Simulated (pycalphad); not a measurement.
## Effect of Al content in Li-Al

CALPHAD calculation (pycalphad, COST 507 light-alloy database (1999)), 1 atm. The database dates from 1999; later assessments differ in places, in temperatures and in the compounds included. Amounts are mole fractions of atoms.

```
alloy              liquidus (°C)  first solid  solidus (°C)          phases at 167 °C
-----------------  -------------  -----------  ------------  ------------------------
Li-6.25Al (at.%)             299       AL4LI9           175  BCC_A2 0.80, AL4LI9 0.20
Li-18.75Al (at.%)            477       AL2LI3           175  AL4LI9 0.61, BCC_A2 0.39
Li-25Al (at.%)               553         ALLI           175  AL4LI9 0.81, BCC_A2 0.19
Li-50Al (at.%)               705         ALLI           704                 ALLI 1.00
```

Database names, with the compositions (at.%) that they take in these runs: AL4LI9: Li 69 Al 31; AL2LI3: Li 60 Al 40; ALLI: Li 50-55 Al 45-50. BCC_A2 is bcc.
